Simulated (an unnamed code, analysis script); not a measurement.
# From E(q) to J by hand: EuO

Spin spirals of EuO were computed at several wavevectors. Derive the leading couplings by hand from a few of them, and predict one that is withheld.

Main program and level: unnamed code; LDA, PAW set soft_1.

Experimental background.

For EuO, rock salt (undoped EuO, earlier literature), “Growth of EuO single crystals at reduced temperatures” (2016, arxiv:1611.07465) quotes earlier work: ordering temperature (Curie temperature of pristine EuO) 69 K [literature value quoted for comparison].

**1. Starting point**

It takes space group Fm-3m (No. 225, cubic). Conventional cell: a = 5.144 Å, b = 5.144 Å, c = 5.144 Å, α = 90.00°, β = 90.00°, γ = 90.00°. Nearest to Eu lie 6 O at 2.57 Å. O has 6 Eu at 2.57 Å nearest. Farther neighbours and most contacts between anions are not listed.

**2. One of the runs**

input.yaml

```yaml
crystal:
  lattice:
    - [0.0, 2.57195, 2.57195]
    - [2.57195, 0.0, 2.57195]
    - [2.57195, 2.57195, 0.0]
  atoms:
    - { symbol: Eu, position: [0.0, 0.0, 0.0], spin: 6.59, spin_axis: [1.0, 0.0, 0.0] }
    - { symbol: O, position: [0.5, 0.5, 0.5] }
kpoints:
  mp_grid: { grid: [12, 12, 12] }
hamiltonian:
  xc: lda
  pseudopotentials: { kind: paw, paw: { folder: soft_1 }, xc_functional: pbe }
scf:
  occupations: { method: fermi_dirac, width: 0.05 }
  max_iter: 120
  convergence: { dr2_threshold: 1.0e-08 }
  lower_state_search: "off"
basis:
  ecutwfc: 420.0
magnetization:
  noncollinear: true
  spin_spiral: { q: [0.66666667, 0.33333333, 0.66666667] }
checkpoint:
  read: start
```

The run is started by

```bash
> dft run input.yaml --threads 1 --pin off --max-ram 2048MiB --backend cpu --events-out ev --progress --plain --runs-dir out
```

Numbers of over 12 decimals in the logs are rounded to 6 here.

Log:

```text
Warning: checkpoint.read: spin treatment differs: saved collinear, current noncollinear; the saved charge density seeds this run and the saved magnetisation is carried along the axis that this deck's starting moments share; the saved density holds an absolute magnetisation of 7.1e0 μB; saved orbitals and DFT+U occupations are not carried; the saved PAW projector densities are carried along that axis
[...]
k-point 0: bands = [... 19 lower, 13.1555, 13.1599, 13.2557, 13.3179, 13.9384, 14.9367, 15.9766, 16.3471, ... 11 higher]
  k-point 1: bands = [... 19 lower, 13.1506, 13.1620, 13.2270, 13.2629, 14.0900, 15.0985, 15.8431, 16.4850, ... 11 higher]
  k-point 2: bands = [... 19 lower, 13.1232, 13.1449, 13.1672, 13.2411, 14.4297, 15.2594, 15.7511, 16.3697, ... 11 higher]
  k-point 475: bands = [... 19 lower, 13.1835, 13.2355, 13.2480, 13.3000, 14.6645, 15.5995, 15.7083, 15.9154, ... 11 higher]
[key lines of the parts left out:]
SCF converged after 13 iterations (10 of them on 32 bands)
Magnetization: |M| = 6.1522 μB,  M = (+6.1522, +0.0000, +0.0000) μB
Free energy (F): -9124.549025 eV
Fermi energy:    13.393335 eV
```

Wall time 8.6 min (1 thread of Arm Neoverse V2, shared host); peak memory 1.2 GiB.

**3. The energies**

All runs are this input with another q; energies count from q = 0, for the one Eu atom of the cell, with the moments at 90° to the axis. The moment in the atom's sphere stays within 2 % of 6.59 μB.

| q (reciprocal lattice) | E(q) − E(0) (meV) |
| --- | --- |
| (0.167, 0, 0.167) | 2.18 |
| (0.333, 0, 0.333) | 19.25 |
| (0.5, 0, 0.5) | 25.18 |
| (0.667, 0.333, 0.667) | 31.95 |
| (0.333, 0.333, 0.5) | 27.24 |
| (0.167, 0.167, 0.333) | ? |
| (0.333, 0.333, 0.333) | 17.77 |
| (0.5, 0.5, 0.5) | 30.31 |

Wanted: the energy at q = (0.167, 0.167, 0.333).

**4. The model**

With E = −Σ J_ij e_i·e_j over ordered pairs of unit vectors, a spiral of cone angle θ has e_i·e_j = cos²θ + sin²θ cos(2π q·n) for atoms a lattice vector n apart. So E(q) − E(0) = sin²θ Σ_shells J_s c_s(q), with c_s(q) = Σ_n [1 − cos(2π q·n)] over the vectors of shell s; here sin²θ = 1.

The nearest 3 shells of Eu: 12 atoms at 3.64 Å, 6 atoms at 5.14 Å and 24 atoms at 6.30 Å.

| q | c_1 | c_2 | c_3 |
| --- | --- | --- | --- |
| (0.167, 0, 0.167) | 4 | 3 | 20 |
| (0.333, 0, 0.333) | 12 | 3 | 36 |
| (0.5, 0, 0.5) | 16 | 0 | 32 |
| (0.667, 0.333, 0.667) | 15 | 6 | 18 |
| (0.333, 0.333, 0.5) | 12 | 9 | 24 |
| (0.167, 0.167, 0.333) | 7 | 6 | 26 |
| (0.333, 0.333, 0.333) | 9 | 9 | 27 |
| (0.5, 0.5, 0.5) | 12 | 12 | 24 |

**5. Solving for the couplings**

3 wavevectors fix 3 couplings:

- 16 J_1 + 0 J_2 + 32 J_3 = 25.18 meV, at q = (0.5, 0, 0.5)
- 15 J_1 + 6 J_2 + 18 J_3 = 31.95 meV, at q = (0.667, 0.333, 0.667)
- 9 J_1 + 9 J_2 + 27 J_3 = 17.77 meV, at q = (0.333, 0.333, 0.333)

The solution is J_1 = 2.23 meV, J_2 = 0.731 meV and J_3 = -0.330 meV. The other points test it:

| q | from the model (meV) | computed (meV) |
| --- | --- | --- |
| (0.167, 0, 0.167) | 4.53 | 2.18 |
| (0.333, 0, 0.333) | 17.12 | 19.25 |
| (0.333, 0.333, 0.5) | 25.46 | 27.24 |
| (0.5, 0.5, 0.5) | 27.65 | 30.31 |

At the withheld point, 7 × (2.23) + 6 × (0.731) + 26 × (-0.330) = 11.4 meV.

**6. An ordering temperature**

In mean field, classical unit spins order at k_BT = (2/3) J(q*), where J(q) = J(0) − Σ J_s c_s(q) and q* makes it largest. Here J(0) = 12 × (2.23) + 6 × (0.731) + 24 × (-0.330) = 23.3 meV. No wavevector on a grid of twelfths raises it, so q* = 0. T = 2 × 23.27 / (3 × 0.08617) = 180 K.

**7. Summary of results**

```yaml
predicted_at_the_withheld_point: 11.4 meV
computed_there: 9.51 meV
j_1: 2.23 meV
j_2: 0.731 meV
j_3: -0.330 meV
mean_field_temperature_by_hand: 180 K
```

In words: The model predicts 11.4 meV at the withheld point, and the run gave 9.51 meV, a miss of 6.0 % of the energy range. The points that fix the couplings were chosen among well-conditioned sets, weighing the miss at the visible test points against simple coefficients; there 3 shells miss by up to 2.7 meV, 8.3 % of the range. That is too much: this solution does not describe the spirals, and its couplings and temperature are no more than a scale. A least-squares fit of 6 shells to the points with a result, r.m.s. miss 0.26 meV, gives J_1 = 2.38, J_2 = 1.10 and J_3 = -0.234 meV and 184 K. Mean field leaves out fluctuations and runs high. No spin–orbit coupling is included. Energies are free energies at a smearing of 0.05 eV, and with partly filled levels differences shift, at times strongly, as the smearing goes to zero. In doubt: the program's search for lower states was switched off, so a lower magnetic state than those reached may exist.

Computed beside measured:

```
                quantity  measured  mean field on the full fit
ordering temperature (K)        69              184 (+166.1 %)
```

Measured values from arxiv:1611.07465 (2016).

Verdict: The ordering temperature is off by +166.1 %: a clear miss. Mean-field temperatures run high for given couplings and spin length. No cell relaxation is part of this session.

[Logs and program files are shortened in this print: banners, set-up blocks, solver, clock and traceback lines can be left out without a mark of their own.]

[Logs are printed without paths, hosts, clocks, repeated set-up lines and the standing remarks that a program may print on its own settings, such as how far it seeks lower states.]

[Hosts, paths, dates, database ids (printed as entryN), source tags and the programs' standing remarks are cut or masked in the printed files.]
